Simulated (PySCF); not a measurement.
Gas-phase reaction: 2 CH₃I + 2 C₂H₃ (vinyl) ⇌ I₂ + 2 C₃H₆ (propylene)

Method: PySCF energies plus ideal-gas RRHO corrections (1 bar). † marks an energy on the PBE0/def2-TZVP geometry and frequencies; other levels use their own. Open shells (unrestricted): C₂H₃ (vinyl) (multiplicity 2); the rest are closed-shell singlets. B3LYP is the form with VWN-RPA correlation. I: scalar-relativistic def2 core potential, no spin-orbit coupling. The harmonic model lacks anharmonicity and excited electronic states, which grow with temperature; levels with a mode under 35 cm⁻¹ are left out. Internal rotation in C₃H₆ (propylene) is treated as a harmonic vibration of one conformer, which makes the entropy rough.

| level | ΔE electronic, kJ | ΔH°(298 K), kJ | ΔS°(298 K), J/K | ΔG°(1400 K), kJ |
|---|---|---|---|---|
| B3LYP/def2-TZVP† | -523 | -494 | -185 | -233 |
| M06-2X/def2-TZVP† | -545 | -516 | -185 | -255 |
| PBE/def2-SVP | -554 | -526 | -186 | -264 |
| PBE/def2-TZVP† | -536 | -507 | -185 | -246 |
| PBE0/def2-TZVP | -538 | -509 | -185 | -248 |
| ωB97M-V/def2-TZVP† | -550 | -521 | -185 | -260 |
ΔH° is lowest at PBE/def2-SVP and highest at B3LYP/def2-TZVP†. No reference value is set beside these.
